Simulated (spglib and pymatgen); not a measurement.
Space group Cmmm (No. 65); a = 3.3612 Å, b = 4.7986 Å, c = 4.6933 Å, α = β = γ = 90.00°

```csv
atom,site,symmetry,x,y,z
Cd,2c,mmm,0.0000,0.5000,0.5000
Ag,2a,mmm,0.0000,0.0000,0.0000
```

All Cd atoms are moved by 0.15 Å along [111], the rest is kept.

Task: Which space group has the crystal after this change?

Result: Triclinic, point group 1 (order 1, from 8), Pearson symbol aP2. Geometry alone; nothing is said of energy. Sites in one of the equivalent settings:

Space group P1 (No. 1); a = 2.929 Å, b = 2.929 Å, c = 4.693 Å, α = 90.00°, β = 90.00°, γ = 109.98°

```csv
atom,site,symmetry,x,y,z
Cd,1a,1,0.4600,0.5000,0.4800
Ag,1a,1,0.0000,0.0000,0.0000
```

Coordinates from mp-1226716 of the Materials Project (computed, not measured). Worked out with spglib and pymatgen to 0.01 Å.
